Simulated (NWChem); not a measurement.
Molecule: CH3FO2W; SMILES [CH3][W](=[O])(=[O])[F]

Results from NWChem. Geometry: optimised at PBE0/def2-SVP. No frequency run checked for a minimum. def2 effective core potentials on W; no spin-orbit coupling. Total energies of different functionals are on different scales.

```json
[
 {"level": "B3LYP/def2-SVP", "energy (Ha)": "-357.2543", "highest occupied level (eV)": "-8.95", "orbital gap (eV)": "6.31", "dipole (D)": "2.99"},
 {"level": "PBE/def2-SVP", "energy (Ha)": "-356.9945", "highest occupied level (eV)": "-7.58", "orbital gap (eV)": "4.41", "dipole (D)": "2.83"},
 {"level": "RPBE/def2-SVP", "energy (Ha)": "-357.3117", "highest occupied level (eV)": "-7.51", "orbital gap (eV)": "4.43", "dipole (D)": "2.78"},
 {"level": "revPBE/def2-SVP", "energy (Ha)": "-357.2348", "highest occupied level (eV)": "-7.51", "orbital gap (eV)": "4.43", "dipole (D)": "2.80"},
 {"level": "B97-2/def2-SVP", "energy (Ha)": "-357.2011", "highest occupied level (eV)": "-8.99", "orbital gap (eV)": "…", "dipole (D)": "3.00"},
 {"level": "PW91/def2-SVP", "energy (Ha)": "-357.2445", "highest occupied level (eV)": "-7.65", "orbital gap (eV)": "4.40", "dipole (D)": "2.84"}
]
```

### Question
What belongs in the gaps?

### Answer

- B97-2/def2-SVP, orbital gap (eV): 6.45
